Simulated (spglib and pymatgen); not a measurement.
GdAlPd: a form to analyse

Space group P-62m (No. 189); a = 7.0885 Å, b = 7.0885 Å, c = 4.1758 Å, α = 90.00°, β = 90.00°, γ = 120.00°

| atom | site | symmetry | x | y | z |
|---|---|---|---|---|---|
| Gd | 3g | m2m | 0.4181 | 0.4181 | 0.5000 |
| Al | 3f | m2m | 0.0000 | 0.2312 | 0.0000 |
| Pd | 2c | -6.. | 0.3333 | 0.6667 | 0.0000 |
| Pd | 1b | -62m | 0.0000 | 0.0000 | 0.5000 |

Compute the powder pattern for Cu Kα radiation (λ = 1.54184 Å).

Simulated powder pattern, Cu Kα, λ = 1.54184 Å (kinematic, ideal powder, no thermal factors, no anomalous dispersion; the 30 strongest lines at most, above 1 %, up to 2θ = 90°):

```
2θ (°)  I/Imax (%)         hkl
------  ----------  ----------
14.43          9.0  (1 0 -1 0)
21.28           14      (0001)
25.13           29  (1 1 -2 0)
25.80          4.3  (1 0 -1 1)
29.09           24  (2 0 -2 0)
33.15           77  (1 1 -2 1)
36.33          100  (2 0 -2 1)
38.81           22  (2 1 -3 0)
43.34           25      (0002)
44.26           21  (3 0 -3 0)
44.68           21  (2 1 -3 1)
50.75          8.5  (1 1 -2 2)
51.57          9.8  (2 2 -4 0)
53.05          9.0  (2 0 -2 2)
53.85           17  (3 1 -4 0)
58.55           23  (3 1 -4 1)
59.57           12  (2 1 -3 2)
63.67           14  (3 0 -3 2)
69.58          7.7  (2 2 -4 2)
70.27          4.4  (4 1 -5 0)
70.58           18  (3 2 -5 1)
71.50           14  (3 1 -4 2)
73.03          7.7  (1 1 -2 3)
74.37          5.7  (4 1 -5 1)
74.91           12  (2 0 -2 3)
77.79          3.9  (5 0 -5 0)
80.46          3.6  (2 1 -3 3)
81.76           10  (5 0 -5 1)
86.27          5.2  (4 1 -5 2)
87.21          4.7  (4 2 -6 1)
```

The structure is the DFT-relaxed one (GGA, GGA+U or r2SCAN) of Materials Project entry mp-20058. (spglib and pymatgen; tolerance 0.01 Å.)
